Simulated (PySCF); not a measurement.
Gas-phase reaction: 3 In(CH3)3 ⇌ 3 InCH3 + 2 C2H5 + 2 CH4

Energies from PySCF, thermal terms from the rigid-rotor harmonic-oscillator model, ideal gas at 1 bar. † marks an energy on the PBE0/def2-TZVP geometry and frequencies. Open shells (unrestricted): C2H5 (multiplicity 2); the rest are closed-shell singlets. In: scalar-relativistic def2 core potential, no spin-orbit coupling. InCH3: computed as isolated molecules; such fragments, hydroxides, amides, oligomers or adducts are transient or little studied in the gas.

LDA/def2-TZVP† gives ΔH°(298 K) = 454 kJ.

Q: What do ωB97X-V/def2-TZVP†, BLYP/def2-TZVP†, M06-2X/def2-TZVP† give?

A: ωB97X-V/def2-TZVP†: 370 kJ; BLYP/def2-TZVP†: 180 kJ; M06-2X/def2-TZVP†: 340 kJ. For scale, ΔH°(298 K) is 454 kJ at this level, 356 kJ at ωB97M-V/def2-TZVP†, and runs from 103 to 454 kJ over the 15 levels computed.
